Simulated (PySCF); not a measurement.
Gas-phase reaction: 2 N + Si2H6 = 2 H2SiNH

Method: PySCF energies plus ideal-gas RRHO corrections (1 bar). † marks an energy on the PBE0/def2-TZVP geometry and frequencies; other levels use their own. MP2 and CCSD(T) freeze the core. Open shells (unrestricted): N (multiplicity 4); the rest are closed-shell singlets. H2SiNH: computed as isolated molecules; such fragments, hydroxides, amides, oligomers or adducts are transient or little studied in the gas. MP2 isn't extrapolated to the basis-set limit; its ΔH°(298 K) is -590.6 kJ in def2-SVP and -693.5 kJ in def2-TZVPP. CCSD(T) isn't extrapolated to the basis-set limit; its ΔH°(298 K) is -535.9 kJ in def2-SVP and -623.2 kJ in def2-TZVPP. The harmonic model lacks anharmonicity and excited electronic states, which grow with temperature; levels with a mode under 35 cm⁻¹ are left out. Internal rotation in Si2H6 is treated as a harmonic vibration of one conformer, which makes the entropy rough. Warning, large T1 diagnostic: H2SiNH (CCSD(T)/def2-SVP†).

ΔH° and ΔS° at 298 K: CCSD(T)/def2-SVP† -536 kJ, -89 J/K; MP2/def2-SVP† -591 kJ, -89 J/K; PBE/def2-SVP -740 kJ, -89 J/K; PBE/def2-TZVP† -766 kJ, -89 J/K; PBE0/def2-QZVP† -680 kJ, -89 J/K; PBE0/def2-TZVP -667 kJ, -89 J/K.

Problem. With the heat capacities included, give log10 K (1 bar) at 800, 1200, 1600, 1800, 2000 K from CCSD(T)/def2-SVP†, MP2/def2-SVP†, PBE/def2-SVP, PBE/def2-TZVP†, PBE0/def2-QZVP†, PBE0/def2-TZVP.

Solution. 
```
T (K)  CCSD(T)/def2-SVP†  MP2/def2-SVP†  PBE/def2-SVP  PBE/def2-TZVP†  PBE0/def2-QZVP†  PBE0/def2-TZVP
-----  -----------------  -------------  ------------  --------------  ---------------  --------------
800                 30.0           33.6          43.3            45.0             39.4            38.6
1200                18.1           20.5          26.9            28.1             24.3            23.8
1600                12.1           13.8          18.7            19.6             16.7            16.3
1800                10.0           11.6          15.9            16.7             14.2            13.8
2000                 8.4            9.8          13.7            14.4             12.2            11.8
```
